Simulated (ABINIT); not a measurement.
An input for ABINIT 10.8.3 (Te2Mo (P6_3/mmc)):

```
acell 3*1.0 Angstrom
rprim 
  3.518200000003 -0.000000000001 0.000000000000
  -1.759100000001 3.046850575598 0.000000000000
  0.000000000000 0.000000000000 13.973600000000
ntypat 2
znucl 52 42
natom 6
typat 1 1 1 1 2 2
xred 
  0.333333333333 0.666666666667 0.621000000000
  0.666666666667 0.333333333333 0.121000000000
  0.333333333333 0.666666666667 0.879000000000
  0.666666666667 0.333333333333 0.379000000000
  0.333333333333 0.666666666667 0.250000000000
  0.666666666667 0.333333333333 0.750000000000
pp_dirpath "pseudos"
pseudos "Te.upf, Mo.upf"
ecut 39
ngkpt 3 3 1
nshiftk 1
shiftk 0 0 0
kptopt 1
chksymbreak 0
istwfk *1
occopt 1
irdwfk 1
optdriver 4
nband 370
gwcalctyp 0
ecutsigx 39
symsigma 1
nkptgw 2
kptgw 
  0.0000000000 0.0000000000 0.0000000000
  0.3333333333 0.3333333333 0.0000000000
bdgw 
  61 64
  61 64
ecuteps 5.5
irdscr 1
ppmodel 1
indata_prefix "in"
outdata_prefix "out"
tmpdata_prefix "tmp"
```

```sh
OMP_NUM_THREADS=1 mpirun -n 8 abinit run.abi > log
```

How long will it take on 8 MPI ranks of Intel Xeon 6975P-C (Granite Rapids), shared host, and how much memory?

It took 24 s; on shared hardware allow 12 s to 49 s. Peak host memory was 3.0 GiB.

[Paths, hosts, dates, memory and timing lines, banners, echoed tables and standing remarks are left out of the program output.]

[Logs are printed without paths, hosts, clocks, repeated set-up lines and the standing remarks that a program may print on its own settings, such as how far it seeks lower states.]

[Runs of the session that timed out or met a known fault of the program may be left out.]

[Hosts, paths, dates, database ids (printed as entryN), source tags and the programs' standing remarks are cut or masked in the printed files.]

[G0W0 gaps are taken among the corrected bands and points alone; a level outside them can change the order at an edge.]

[Where the unnamed code stands beside ABINIT at settings called matched, ABINIT's density can come from a denser mesh and the files from another edition; pairs whose starting gaps differed by over 0.03 eV were left out, so agreement reads better than it is.]
